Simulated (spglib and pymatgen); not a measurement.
Space group Pm-3m (No. 221); a = b = c = 3.9958 Å, α = β = γ = 90.00°

```tsv
atom	site	symmetry	x	y	z
Li	1a	m-3m	0.0000	0.0000	0.0000
Al	3c	4/mm.m	0.0000	0.5000	0.5000
```

### Question
Expand the sites to the full conventional cell.

### Answer
4 atoms, in fractional coordinates:

```tsv
atom	x	y	z
Li	0.0000	0.0000	0.0000
Al	0.0000	0.5000	0.5000
Al	0.5000	0.0000	0.5000
Al	0.5000	0.5000	0.0000
```

Coordinates from mp-10890 of the Materials Project (computed, not measured). (spglib and pymatgen; tolerance 0.01 Å.)
